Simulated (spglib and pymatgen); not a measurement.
```
Cs2KScCl6
1.0
    0.00000     5.54225     5.54225
    5.54225     0.00000     5.54225
    5.54225     5.54225     0.00000
K Cs Sc Cl
1 2 1 6
Direct
  0.50000   0.50000   0.50000
  0.75000   0.75000   0.75000
  0.25000   0.25000   0.25000
  0.00000   0.00000   0.00000
  0.77409   0.22591   0.22591
  0.22591   0.77409   0.77409
  0.22591   0.77409   0.22591
  0.77409   0.22591   0.77409
  0.22591   0.22591   0.77409
  0.77409   0.77409   0.22591
```

Question: Compute the reciprocal basis b1, b2, b3 (a_i·b_j = 2π δ_ij).

Answer: rows in 1/Å:
```
-0.5668   0.5668   0.5668
 0.5668  -0.5668   0.5668
 0.5668   0.5668  -0.5668
```

Zone volume 0.7285 Å⁻³.

Question: Reduce the Γ-centred 4×4×4 Monkhorst–Pack mesh by symmetry and time reversal: how many points are left?

Answer: 8 of 64.

Coordinates from mp-571124 of the Materials Project (computed, not measured). Analysis: spglib and pymatgen, 0.01 Å.
